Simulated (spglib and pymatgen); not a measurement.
**Pr2MgPtO6 in P2₁/c**

```cif
data_Mg2O12Pr4Pt2
_chemical_formula_sum 'Pr4 Mg2 Pt2 O12'
_space_group_name_H-M_alt 'P21/c'
_space_group_IT_number 14
_space_group_name_Hall '-P 2ybc'
_cell_length_a 5.54786
_cell_length_b 5.77004
_cell_length_c 9.66456
_cell_angle_alpha 90.000
_cell_angle_beta 124.842
_cell_angle_gamma 90.000
loop_
_atom_site_label
_atom_site_type_symbol
_atom_site_symmetry_multiplicity
_atom_site_Wyckoff_symbol
_atom_site_fract_x
_atom_site_fract_y
_atom_site_fract_z
_atom_site_occupancy
Pr1 Pr 4 e 0.23504 0.44109 0.25048 1
Mg1 Mg 2 d 0.50000 0.00000 0.50000 1
Pt1 Pt 2 a 0.00000 0.00000 0.00000 1
O1 O 4 e 0.34370 0.02972 0.24806 1
O2 O 4 e 0.14608 0.20623 0.44850 1
O3 O 4 e 0.75265 0.20212 0.04971 1
```

**Question.** Decompose the zone-centre vibrations into irreducible representations and say which are IR or Raman active.

**Answer.** Point group 2/m, 20 atoms in the primitive cell, 60 modes. Γ = 12Ag + 12Bg + 18Au + 18Bu. Acoustic: Au + 2Bu. IR active: 17Au + 16Bu. Raman active: 12Ag + 12Bg. Silent: none. (Labels as in phonopy's character tables, standard setting.)

Coordinates from mp-1209742 of the Materials Project (computed, not measured). By spglib and pymatgen, symprec 0.01 Å.
